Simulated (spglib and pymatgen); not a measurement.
Space group R-3, hexagonal axes (No. 148); a = b = 6.6305 Å, c = 17.0383 Å, α = β = 90.00°, γ = 120.00°

| atom | site | symmetry | x | y | z |
|---|---|---|---|---|---|
| Re | 3b | -3. | 0.0000 | 0.0000 | 0.5000 |
| Ag | 6c | 3. | 0.0000 | 0.0000 | 0.2316 |
| Cl | 18f | 1 | 0.0628 | 0.3565 | 0.0865 |

Question: What layers does a cut along (012) meet, and what is the surface unit cell?

Answer: Surface mesh 6.631 Å × 6.849 Å, angle 90.0°, area 45.41 Å². The stacking repeats (up to a lateral shift) every 4.762 Å. Layers (atoms within 0.1 Å grouped), per mesh:

| layer | height (Å) | atoms | formal charge | gap to next (Å) |
|---|---|---|---|---|
| 1 | 0.02 | Cl2 | -2 | 0.55 |
| 2 | 0.57 | Re | +4 | 0.55 |
| 3 | 1.12 | Cl2 | -2 | 1.67 |
| 4 | 2.80 | Ag Cl | 0 | 0.32 |
| 5 | 3.11 | Cl Ag | 0 | 1.67 |

With formal charges Re +4, Ag +1, Cl -1: the layers are charged, but a repeat unit that starts at layer 4 has no dipole, Tasker type II (non-polar for that cut).

Structure: Materials Project mp-23472, relaxed with DFT. Worked out with spglib and pymatgen to 0.01 Å.
